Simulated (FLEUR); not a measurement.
# Anisotropy of 1 ML Co on Ru(0001), 3 substrate layers with FLEUR, part 2 of 2

One state of 1 ML Co on Ru(0001), 3 substrate layers is converged without symmetry. Force theorems then give its anisotropy.

FLEUR MaX-R8.1; PBE; all-electron FLAPW film, Dirac cores, scalar-relativistic bands.

So far. Step 2 (Reference state): After 54 cycles the largest moment stands at 1.74 μB.

## (5) Spin–orbit coupling, moments along z

Level of this step: PBE; all-electron FLAPW film, Dirac cores, scalar-relativistic bands with spin-orbit coupling (FLEUR).

Spin–orbit coupling ties the spins to the lattice and lets orbital moments form.

A new self-consistent run of the start ferro +, with the moments along z. The k list default-1 (kpts.xml, not shown) is a Γ-centred 27×27×1 mesh.

inp.xml reads:

```
<?xml version="1.0" encoding="UTF-8" standalone="no"?>
<fleurInput fleurInputVersion="0.39">
   <comment>
      CoRu3
   </comment>
   <calculationSetup>
      <cutoffs Kmax="3.6" Gmax="10.8" GmaxXC="10.8" numbands="139"/>
      <scfLoop itmax="150" minDistance="0.00002" maxIterBroyd="15" imix="Anderson" alpha="0.03" precondParam="0.0" spinf="2.0" sdNocoIR="T"/>
      <coreElectrons ctail="T" frcor="F" kcrel="0" coretail_lmax="0"/>
      <xcFunctional name="pbe" relativisticCorrections="F"/>
      <magnetism jspins="2"/>
      <soc l_soc="T" theta="0.0" phi="0.0" spav="F"/>
      <expertModes spex="0" secvar="F"/>
      <geometryOptimization l_f="F" forcealpha="1.0" forcemix="BFGS" epsdisp="0.00001" epsforce="0.00001"/>
      <ldaU l_linMix="F" mixParam="0.05" spinf="1.0"/>
   </calculationSetup>
   <cell>
      <bzIntegration valenceElectrons="59.0" mode="hist" fermiSmearingEnergy="0.00183747">
         <kPointListSelection listName="default-1"/>
         <xi:include xmlns:xi="http://www.w3.org/2001/XInclude" href="kpts.xml"> </xi:include>
      </bzIntegration>
      <xi:include xmlns:xi="http://www.w3.org/2001/XInclude" href="sym.xml"> </xi:include>
      <filmLattice scale="1.0" dVac="17.43" dTilda="19.93">
         <bravaisMatrixFilm>
            <row-1>    5.1132214524806576    -0.0000001170874307</row-1>
            <row-2>   -2.5566106248470737     4.4281797315674236</row-2>
         </bravaisMatrixFilm>
         <vacuumEnergyParameters vacuum="1" spinUp="-.25" spinDown="-.25"/>
         <vacuumEnergyParameters vacuum="2" spinUp="-.25" spinDown="-.25"/>
      </filmLattice>
   </cell>
   <atomSpecies>
      <species name="Ruthenium (Ru)" element="Ru" atomicNumber="44">
         <mtSphere radius="2.32" gridPoints="767" logIncrement="0.017"/>
         <atomicCutoffs lmax="8" lnonsphr="6"/>
         <electronConfig flipSpins="F">
            <coreConfig>(1s1/2) (2s1/2) (2p1/2) (2p3/2) (3s1/2) (3p1/2) (3p3/2) (4s1/2) (3d3/2) (3d5/2)</coreConfig>
            <valenceConfig>(4p1/2) (4p3/2) (5s1/2) (4d3/2) (4d5/2)</valenceConfig>
            <stateOccupation state="(5s1/2)" spinUp="0.500000" spinDown="0.500000"/>
            <stateOccupation state="(4d3/2)" spinUp="1.400000" spinDown="1.400000"/>
            <stateOccupation state="(4d5/2)" spinUp="2.100000" spinDown="2.100000"/>
         </electronConfig>
         <energyParameters s="5" p="5" d="4" f="4"/>
         <lo type="SCLO" l="1" n="4" eDeriv="0"/>
      </species>
      <species name="Cobalt (Co2.000" element="Co" atomicNumber="27">
         <mtSphere radius="2.32" gridPoints="767" logIncrement="0.016"/>
         <atomicCutoffs lmax="8" lnonsphr="6"/>
         <electronConfig flipSpins="F">
            <coreConfig>(1s1/2) (2s1/2) (2p1/2) (2p3/2)</coreConfig>
            <valenceConfig>(3s1/2) (3p1/2) (3p3/2) (4s1/2) (3d3/2) (3d5/2)</valenceConfig>
            <stateOccupation state="(3d3/2)" spinUp="1.5" spinDown="1.3"/>
            <stateOccupation state="(3d5/2)" spinUp="3.0" spinDown="1.2"/>
         </electronConfig>
         <energyParameters s="4" p="4" d="3" f="4"/>
         <lo type="SCLO" l="0" n="3" eDeriv="0"/>
         <lo type="SCLO" l="1" n="3" eDeriv="0"/>
      </species>
   </atomSpecies>
   <atomGroups>
      <atomGroup species="Ruthenium (Ru)">
         <filmPos label="                   1">.0000000000 .0000000000 -5.9950898222</filmPos>
         <force calculate="T" relaxXYZ="TTT"/>
      </atomGroup>
      <atomGroup species="Ruthenium (Ru)">
         <filmPos label="                   2">-1.000/3.000 1.000/3.000 -1.9495364366</filmPos>
         <force calculate="T" relaxXYZ="TTT"/>
      </atomGroup>
      <atomGroup species="Ruthenium (Ru)">
         <filmPos label="                   3">.0000000000 .0000000000 2.0959785027</filmPos>
         <force calculate="T" relaxXYZ="TTT"/>
      </atomGroup>
      <atomGroup species="Cobalt (Co2.000">
         <filmPos label="                   4">-1.000/3.000 1.000/3.000 5.9950898222</filmPos>
         <force calculate="T" relaxXYZ="TTT"/>
      </atomGroup>
   </atomGroups>
   <output dos="F" band="F" slice="F">
      <bandDOS minEnergy="-.5*Htr" maxEnergy="0.5*Htr" sigma="0.015" storeEVData="T"/>
      <plotting iplot="0" polar="F">
         <plot TwoD="T" vec1="  1.0  0.0  0.0" vec2="  0.0  1.0  0.0" vec3="  0.0  0.0  1.0" zero="  0.0  0.0 -0.5" file="plot"/>
      </plotting>
      <moessbauerParams electricFieldGradient="F" isomerShift="F" coreHyperfine="F" valenceHyperfine="F"/>
   </output>
</fleurInput>
```

crystal.txt reads:

```
CoRu3
&input film=T cartesian=F /
2.70580026699  -0.00000006196  0.00000000000
-1.35290007984  2.34329179976  0.00000000000
0.00000000000  0.00000000000  1.00000000000
1.8897261246
1.0 1.0 1.0

4
44 0.00000000000  0.00000000000  -5.99508982218
44 0.66666666667  0.33333333333  -1.94953643659
44 0.00000000000  0.00000000000  2.09597850267
27 0.66666666667  0.33333333333  5.99508982218 : 2.000

&soc 0.0000000 0.0000000 /
&kpt div1=27 div2=27 div3=1 gamma=T /
```

The run is started by

```console
$ OMP_NUM_THREADS=1 inpgen -f crystal.txt > inpgen.log  # inp.xml is then edited as shown
$ OMP_NUM_THREADS=1 mpirun -n 4 fleur_MPI > fleur.log
```

The program printed:

```text
[banner, memory and clock lines left out]
Welcome to FLEUR        (www.flapw.de)
      MaX-Release 8.1          (www.max-centre.eu)

 ========== k-point set info ==========
 Selected k-point list: default-1
 k-point list type: mesh
 0 x 0 x 0
 Number of k points: 248

 [... set-up left out ...]
 Iteration:     1   Distance:      28.01819762 me/bohr^3
 Iteration:     2   Distance:      51.93002526 me/bohr^3
 Iteration:     3   Distance:      40.92846213 me/bohr^3
 Iteration:     4   Distance:      40.63373450 me/bohr^3
 Iteration:     5   Distance:      37.37791348 me/bohr^3
 Iteration:     6   Distance:      26.67706217 me/bohr^3
 Iteration:     7   Distance:      20.67174565 me/bohr^3
 Iteration:     8   Distance:      23.79052845 me/bohr^3
 Iteration:     9   Distance:       4.80167235 me/bohr^3
 Iteration:    10   Distance:       5.05045491 me/bohr^3
[... 35 iterations left out ...]
 Iteration:    46   Distance:       0.00027652 me/bohr^3
 Iteration:    47   Distance:       0.00025781 me/bohr^3
 Iteration:    48   Distance:       0.00022592 me/bohr^3
 Iteration:    49   Distance:       0.00012152 me/bohr^3
 Iteration:    50   Distance:       0.00008674 me/bohr^3
 Iteration:    51   Distance:       0.00020826 me/bohr^3
 Iteration:    52   Distance:       0.00009730 me/bohr^3
 Iteration:    53   Distance:       0.00004846 me/bohr^3
 Iteration:    54   Distance:       0.00003948 me/bohr^3
 Iteration:    55   Distance:       0.00000806 me/bohr^3

 ********************************************************************
 Run finished successfully
 Stop message:
   all done
 ********************************************************************

--- out.xml (last complete iteration) ---
<iteration numberForCurrentRun="   55" overallNumber="   55">
         [... left out ...]
         <bandgap value="0.0017480984" units="eV"/>
         <sumValenceSingleParticleEnergies value="-61.5930609694" units="Htr"/>
         <FermiEnergy value="-0.1712866445" units="Htr"/>
         [... left out ...]
         <magneticMomentsInMTSpheres units="muBohr">
            <globalMagMoment atomType="1" vec="0.00000   0.00000  -0.02410"/>
            <globalMagMoment atomType="2" vec="0.00000   0.00000  -0.11961"/>
            <globalMagMoment atomType="3" vec="0.00000   0.00000   0.12196"/>
            <globalMagMoment atomType="4" vec="0.00000   0.00000   1.75554"/>
         </magneticMomentsInMTSpheres>
         <orbitalMomentsInMTSpheres units="muBohr">
            <globalMagMoment atomType="1" vec="0.00000   0.00000   0.00066"/>
            <globalMagMoment atomType="2" vec="0.00000   0.00000  -0.00074"/>
            <globalMagMoment atomType="3" vec="0.00000   0.00000   0.00037"/>
            <globalMagMoment atomType="4" vec="0.00000   0.00000   0.11150"/>
         </orbitalMomentsInMTSpheres>
         [... left out ...]
         <totalEnergy value="   -14988.9774916884" units="Htr">
            <sumOfEigenvalues value="    -8993.8638724197">
               <coreElectrons value="-8932.2708114503"/>
               <valenceElectrons value="-61.5930609694"/>
            </sumOfEigenvalues>
         [... left out ...]
            <freeEnergy value="-14988.9788517999"/>
            <extrapolationTo0K value="-14988.9781717441"/>
         </totalEnergy>
         <densityConvergence units="me/bohr^3">
            <chargeDensity spin="1" distance="0.0000022281"/>
            <chargeDensity spin="2" distance="0.0000069109"/>
            <overallChargeDensity distance="0.0000063613"/>
            <spinDensity distance="0.0000080612"/>
         </densityConvergence>
      </iteration>
```

The job ended after 38 min (4 MPI ranks of Arm Neoverse V1, shared host; peak memory 1.2 GiB).

Spin moment in the muffin-tin sphere by atom:

| atom | spin moment in the muffin-tin sphere (μB) |
| --- | --- |
| Ru1 | -0.02 |
| Ru2 | -0.12 |
| Ru3 | 0.12 |
| Co4 | 1.76 |

Read from the output:

- free energy: -407870.8930 eV
- program's band gap on this mesh (in a metal only a level spacing): 0.001748 eV
- magnetization: 1.665 μB
- final state: ferromagnetic, with opposed induced moments
- orbital moment along the spin: 0.1115 μB

Orbital moment in the sphere, along the spin axis by atom:

| atom | orbital moment in the sphere, along the spin axis (μB) |
| --- | --- |
| Ru1 | 0.001 |
| Ru2 | -0.001 |
| Ru3 | 0.000 |
| Co4 | 0.112 |

## (6) Outcome

- reference state: ferromagnetic, with opposed induced moments
- largest sphere moment: 1.74 μB
- easy direction of those tried: the plane normal to z
- energy along x less z, force theorem: -0.296 meV a primitive cell
- orbital moment on the atom of largest spin, along its spin (spin–orbit run): 0.112 μB

In words: By the force theorem the moments prefer the plane normal to z, with no direction in it resolved; shape anisotropy is not in it, and in a film it favours the plane. The difference for the second direction goes from -0.32 meV (mesh 17×17×1, 123 states, 7.2 min of CPU time) to -0.30 meV (mesh 27×27×1, 123 states, 18 min). The orbital moment is parallel to the spin, as Hund's third rule has it for a shell over half filled. The state was typed, and no other order was converged beside it, so it need not be the ground state. A substrate of 3 unrelaxed layers is a model; thickness and relaxation can move these numbers.

[Logs and program files are shortened in this print: banners, set-up blocks, solver, clock and traceback lines can be left out without a mark of their own.]

[Logs are printed without paths, hosts, clocks, repeated set-up lines and the standing remarks that a program may print on its own settings, such as how far it seeks lower states.]

[Hosts, paths, dates, database ids (printed as entryN), source tags and the programs' standing remarks are cut or masked in the printed files.]

[Where a cell is said to come from a database of computed structures, the database is the Materials Project.]
